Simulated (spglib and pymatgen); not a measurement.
**HfCuGeAs: one structure**

An unreduced description of a crystal follows.

```yaml
crystal:
  lattice:
    - [6.72259, 7.25387, -4.49529]
    - [3.45465, -3.85159, -1.04882]
    - [-8.65867, -4.81267, 2.43936]
  atoms:
    - { symbol: As, position: [0.61200, 0.22998, 0.11830] }
    - { symbol: As, position: [0.25154, 0.36952, 0.39738] }
    - { symbol: Cu, position: [0.93177, 0.54975, 0.25784] }
    - { symbol: Cu, position: [0.93177, 0.04975, 0.25784] }
    - { symbol: Ge, position: [0.43177, 0.54975, 0.25784] }
    - { symbol: Ge, position: [0.43177, 0.04975, 0.25784] }
    - { symbol: Hf, position: [0.15870, 0.77668, 0.21170] }
    - { symbol: Hf, position: [0.70484, 0.82282, 0.30398] }
```

Q: What is the symmetry of this crystal? Give space group, standard cell and sites.

A: Tetragonal, point group 4/mmm, Pearson symbol tP8; the primitive cell holds 8 atoms. Sites, in one of the equivalent choices of origin:

Space group P4/nmm, origin choice 1 (No. 129); a = b = 3.7329 Å, c = 9.4947 Å, α = β = γ = 90.00°

```csv
atom,site,symmetry,x,y,z
Hf,2c,4mm,0.5000,0.0000,0.2269
Cu,2b,-4m2,0.5000,0.5000,0.5000
Ge,2a,-4m2,0.0000,0.0000,0.0000
As,2c,4mm,0.0000,0.5000,0.3198
```

Coordinates from mp-1080723 of the Materials Project (computed, not measured). (spglib and pymatgen; tolerance 0.01 Å.)
